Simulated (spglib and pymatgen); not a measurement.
Simulated powder pattern, Fe Kα, λ = 1.93735 Å (kinematic, ideal powder, no thermal factors, no anomalous dispersion; the 14 strongest lines at most, above 1 %, up to 2θ = 90°):

```tsv
2θ (°)	I/Imax (%)
15.42	100
24.73	22
25.40	61
26.46	60
26.84	25
28.85	42
29.69	20
31.12	68
33.03	25
45.10	13
45.25	13
48.19	26
48.46	26
49.40	31
```

**Question.** To which candidate does the pattern belong?
A) Al2Si2H4O9, Cc (No. 9), a = 5.2306 Å, b = 9.0690 Å, c = 14.5325 Å, α = γ = 90.00°, β = 91.94°
B) Al2Si2H4O9, Cc (No. 9), a = 9.0497 Å, b = 5.2327 Å, c = 14.9032 Å, α = γ = 90.00°, β = 99.21°
C) Al2Si2H4O9, P1 (No. 1), a = 5.2130 Å, b = 7.4788 Å, c = 9.0515 Å, α = 88.21°, β = 89.73°, γ = 75.03°
D) Al2Si2H4O9, Cc (No. 9), a = 5.2152 Å, b = 9.0575 Å, c = 14.5899 Å, α = γ = 90.00°, β = 96.42°

**Answer.** C, Al2Si2H4O9, P1 (No. 1), a = 5.2130 Å, b = 7.4788 Å, c = 9.0515 Å, α = 88.21°, β = 89.73°, γ = 75.03°

Other candidates: Al2Si2H4O9, DFT-relaxed, Materials Project mp-1198588; Al2Si2H4O9, DFT-relaxed, Materials Project mp-698132; Al2Si2H4O9, DFT-relaxed, Materials Project mp-721216.

Structure: Materials Project mp-541152, relaxed with DFT. Analysis: spglib and pymatgen, 0.01 Å.
